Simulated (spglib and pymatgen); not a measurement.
# Ca6Sn2NO in Fm-3m

Space group Fm-3m (No. 225); a = 9.7587 Å, b = 9.7587 Å, c = 9.7587 Å, α = 90.00°, β = 90.00°, γ = 90.00°

```json
[
 {"atom": "Ca", "site": "24e", "symmetry": "4m.m", "x": "0.0000", "y": "0.0000", "z": "0.2524"},
 {"atom": "Sn", "site": "8c", "symmetry": "-43m", "x": "0.2500", "y": "0.2500", "z": "0.2500"},
 {"atom": "N", "site": "4b", "symmetry": "m-3m", "x": "0.5000", "y": "0.5000", "z": "0.5000"},
 {"atom": "O", "site": "4a", "symmetry": "m-3m", "x": "0.0000", "y": "0.0000", "z": "0.0000"}
]
```

Task: How many optical modes are there at Γ, of which symmetry, and which show in IR and Raman spectra?

Result: Point group m-3m, 10 atoms in the primitive cell, 30 modes. Γ = A1g + Eg + T1g + 2T2g + 5T1u + T2u. Acoustic: T1u. IR active: 4T1u. Raman active: A1g + Eg + 2T2g. Silent: T1g + T2u. (Labels as in phonopy's character tables, standard setting.)

The structure is the DFT-relaxed one (GGA, GGA+U or r2SCAN) of Materials Project entry mp-989584. (spglib and pymatgen; tolerance 0.01 Å.)
